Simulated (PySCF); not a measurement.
Gas-phase reaction: Si₂H₅ + 4 Cl + 3 SiCl₂ ⇌ 5 SiHCl₂

Method: PySCF energies plus ideal-gas RRHO corrections (1 bar). † marks an energy on the PBE0/def2-TZVP geometry and frequencies; other levels use their own. CCSD(T) freezes the core. 6-31G* has spherical d functions here. Open shells (unrestricted): Si₂H₅ (multiplicity 2), Cl (multiplicity 2, electronic degeneracy 6), SiHCl₂ (multiplicity 2); the rest are closed-shell singlets. Spin-orbit splitting is ignored; it lowers the true energy and changes the entropy of Cl. B3LYP is the form with VWN-RPA correlation. Si₂H₅, SiHCl₂: computed as isolated molecules; such fragments, hydroxides, amides, oligomers or adducts are transient or little studied in the gas. CCSD(T) isn't extrapolated to the basis-set limit; its ΔH°(298 K) is -810.6 kJ in def2-SVP and -912.9 kJ in def2-TZVPP. The harmonic model lacks anharmonicity and excited electronic states, which grow with temperature; levels with a mode under 35 cm⁻¹ are left out. Internal rotation in Si₂H₅ is treated as a harmonic vibration of one conformer, which makes the entropy rough.

ΔH° and ΔS° at 298 K: B3LYP/6-31G* -855 kJ, -326 J/K; BLYP/def2-TZVP† -886 kJ, -328 J/K; CCSD(T)/def2-SVP† -811 kJ, -328 J/K; HF/6-31G* -739 kJ, -329 J/K.

**Question.** With the heat capacities included, give log10 K (1 bar) at 500, 600, 800, 1600, 2500 K from B3LYP/6-31G*, BLYP/def2-TZVP†, CCSD(T)/def2-SVP†, HF/6-31G*.

**Answer.** 
```
T (K)  B3LYP/6-31G*  BLYP/def2-TZVP†  CCSD(T)/def2-SVP†  HF/6-31G*
-----  ------------  ---------------  -----------------  ---------
500            72.2             75.3               67.5       59.9
600            57.3             59.8               53.3       47.0
800            38.5             40.4               35.5       30.8
1600           10.5             11.3                8.9        6.4
2500            0.3              0.9               -0.7       -2.4
```
